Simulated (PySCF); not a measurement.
Gas-phase reaction: 2 HCOOH + C2H4 ⇌ 2 CH3OH + 2 CO

Method: PySCF energies plus ideal-gas RRHO corrections (1 bar). Table values come from the NASA 1993 polynomials. † marks an energy on the PBE0/def2-TZVP geometry and frequencies; other levels use their own. MP2 freezes the core. 6-31G* has spherical d functions here. All species are closed-shell singlets. B3LYP is the form with VWN-RPA correlation. MP2 isn't extrapolated to the basis-set limit.

Levels: a) MP2/def2-SVP†; b) LDA/def2-TZVP†; c) B3LYP/def2-TZVP†; d) PBE/def2-SVP; e) HF/6-31G*.

Task: Order the levels by the distance of their ΔH°(298 K) from the table for this reaction, closest first.

Result: a (+7 kJ), c (+27 kJ), e (-66 kJ), d (+110 kJ), b (+156 kJ)

The table gives 82 kJ. The order holds for this reaction alone, and for the 1993 entries, some of which have been revised since.
